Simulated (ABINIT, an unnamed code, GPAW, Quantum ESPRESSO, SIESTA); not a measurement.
## One structure in several programs: MgC2 (P1, 6 atoms in the cell)

Self-consistent single point, at a second geometry (lattice scaled by 0.98). First geometry:

```yaml
crystal:
  lattice:
    - [3.95078, 0.00000, 0.00000]
    - [0.00000, 3.95078, 0.00000]
    - [0.00000, 0.00000, 4.98709]
  atoms:
    - { symbol: Mg, position: [0.50621, 0.50036, 0.00466] }
    - { symbol: Mg, position: [0.03098, 0.00109, 0.50496] }
    - { symbol: C, position: [0.87402, 0.87370, 0.98895] }
    - { symbol: C, position: [0.10464, 0.11844, 0.00443] }
    - { symbol: C, position: [0.60303, 0.40172, 0.49513] }
    - { symbol: C, position: [0.38111, 0.60469, 0.50187] }
```

Shared settings, as the unnamed code writes them: kpoints.mp_grid.grid = 6 6 5; scf.occupations.method = fermi_dirac; scf.occupations.width = 0.02 eV. Potentials and cutoffs stand in the table.

| code | model | ΔF from the first geometry (meV/atom) | pressure (GPa) | largest force (eV/Å) | gap on the mesh (eV) | cutoff |
|---|---|---|---|---|---|---|
| SIESTA | GGA PBEsol, numerical atomic orbitals DZP, PseudoDojo PBEsol standard norm-conserving potentials (rewritten from UPF to PSML) | 44.7 | 13.88 | 13.836 | 2.346 | grid 400 Ry |
| ABINIT | PBEsol, norm-conserving pseudopotentials (PseudoDojo nc-sr-04 PBEsol standard) | 16.6 | 7.55 | 9.814 | 2.236 | 84 Ry |
| GPAW | PBEsol, GPAW PAW datasets PBEsol (made by gpaw-setup) | 15.9 | – | 9.703 | 2.232 | 900 eV |
| Quantum ESPRESSO | PBEsol, GBRV 1.5 ultrasoft (PBESOL) pseudopotentials | 17.4 | 7.64 | 10.220 | 2.225 | 40 Ry |
| unnamed code | PBEsol, PAW files made with PBE | 14.4 | 6.95 | 9.544 | 2.238 | default |

Size of the force on each atom (eV/Å): Sizes of forces hide their directions.

```csv
code,Mg1,Mg2,C3,C4,C5,C6
SIESTA,0.986,1.488,2.741,1.718,13.836,12.428
ABINIT,0.942,1.430,4.454,3.467,9.814,8.471
GPAW,0.952,1.443,4.540,3.547,9.703,8.346
Quantum ESPRESSO,0.938,1.416,4.403,3.425,10.220,8.890
unnamed code,0.943,1.428,4.576,3.592,9.544,8.202
```

A dash marks a value that a program does not give, or that is left out as unsure.

Gaps are read on the mesh.

The spread over the programs that give each value: ΔF from the first geometry within 30.3 meV/atom; pressure within 6.93 GPa; largest force within 4.292 eV/Å; gap on the mesh within 0.121 eV.

SIESTA uses small atom-centred bases, whose incompleteness enters pressures, forces and empty levels differently from a plane-wave cutoff. The unnamed code's pressure is given at a fixed set of plane waves, as the other plane-wave codes print theirs; with its correction for the finite basis it is 7.13 GPa. The pressure of GPAW is left out: its cutoff lies under the one at which its stress was checked. In the pressure, SIESTA (by 6.33) lies more than 1 GPa from the median of the plane-wave programs. In the force vectors, SIESTA (by 4.079), Quantum ESPRESSO (by 0.482) and the unnamed code (by 0.214) lie more than 0.08 eV/Å from the median of the plane-wave programs.

The starting cell comes from a database of computed structures (which also holds hypothetical and non-ambient phases and stackings), without a prior relaxation at this level. Its atoms were displaced at random from the sites of space group no. 136. For this run, on top of that: lattice scaled by 0.98.

Left out of this page: CP2K (unsound by tests on forces, stress, charge or solver warnings).

Keys are those of the unnamed code.
